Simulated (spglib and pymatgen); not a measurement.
Space group P-3m1 (No. 164); a = b = 4.0692 Å, c = 7.0935 Å, α = β = 90.00°, γ = 120.00°

```csv
atom,site,symmetry,x,y,z
Eu,2d,3m.,0.3333,0.6667,0.3098
H,2d,3m.,0.6667,0.3333,0.3529
H,1b,-3m.,0.0000,0.0000,0.5000
Br,1a,-3m.,0.0000,0.0000,0.0000
```

### Question
Describe the stacking of atomic layers parallel to (001) and the surface mesh of an ideal cut.

### Answer
Surface mesh 4.069 Å × 4.069 Å, angle 120.0°, area 14.34 Å². The stacking repeats (up to a lateral shift) every 7.093 Å. Layers (atoms within 0.1 Å grouped), per mesh:

| layer | height (Å) | atoms | gap to next (Å) |
|---|---|---|---|
| 1 | 0.00 | Br | 2.20 |
| 2 | 2.20 | Eu | 0.31 |
| 3 | 2.50 | H | 1.04 |
| 4 | 3.55 | H | 1.04 |
| 5 | 4.59 | H | 0.31 |
| 6 | 4.90 | Eu | 2.20 |

The structure is the DFT-relaxed one (GGA, GGA+U or r2SCAN) of Materials Project entry mp-1018691. Worked out with spglib and pymatgen to 0.01 Å.
